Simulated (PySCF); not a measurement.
C₄H₅BO₂, SMILES C(=C)B1OC=CO1.

Geometry optimised at ωB97X-D3(BJ)/def2-SVP. The structure was generated by enumeration, and PubChem lists no compound with its InChIKey, so it may never have been made. One conformer was computed; it need not be the lowest.

All values below come from PBE/def2-TZVP (PySCF).

Isolated molecule, no solvent.

```
Property                                                                                                        Value
---------------------------------------------------------------------------------------------  ----------------------
total energy                                                                                       -330.51320 hartree
point group                                                                                                        Cs
highest occupied level                                                                                       -5.66 eV
lowest empty level                                                                                           -1.87 eV
orbital gap                                                                                                   3.79 eV
dipole moment                                                                                                  0.88 D
quadrupole, principal values (traceless, Buckingham form, about the centre of nuclear charge)  -6.33, -2.78, 9.11 D·Å
mean static polarisability                                                                      67.8 bohr³ (10.04 Å³)
polarisability, principal values                                                               40.6, 64.8, 97.9 bohr³
```
